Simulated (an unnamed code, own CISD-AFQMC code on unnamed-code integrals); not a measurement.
H2OSi, SMILES `O[SiH]` (excited triplet; H–O–Si–H torsion 98°) (charge 0, multiplicity 3). This triplet is an excited state, 1.72 eV above the relaxed singlet at the level composite: frozen-core CCSD(T) with HF/cc-pVQZ and the correlation energy extrapolated as X^-3 from cc-pVTZ and cc-pVQZ, plus CCSDT(Q) minus CCSD(T) in cc-pVDZ // PBE0-D3(BJ)/def2-TZVP (unnamed code).

Cartesian coordinates (Å):
```xyz
4

O     -0.8694    -0.2215     0.3445
Si     0.6053     0.5258     0.2952
H     -1.4728    -0.0250    -0.3755
H      1.7369    -0.2793    -0.2642
```
Charge 0, spin multiplicity 3.

Frozen-core correlation energies in cc-pVDZ at a geometry from PBE0-D3(BJ)/def2-TZVP, on an HF energy of -364.90745 Ha (<S^2> = 2.01). Wave-function levels are from the unnamed code, the walk from an own CISD-AFQMC code on the unnamed code integrals (time step 0.005/Ha, trial state from CCSD amplitudes, largest double 0.03).

```
level     correlation energy (mHa)
--------  ------------------------
MP2                         -254.5
CCSD                        -273.8
CCSD(T)                     -279.9
CCSDT(Q)                    -281.3
```

Question: What correlation energy does phaseless AFQMC give, and where does it lie among these levels?

Answer: -281.5 ± 0.4 mHa (one standard error). AFQMC minus each level: MP2 -27.0 mHa, CCSD -7.7 mHa, CCSD(T) -1.6 mHa, CCSDT(Q) -0.1 mHa.
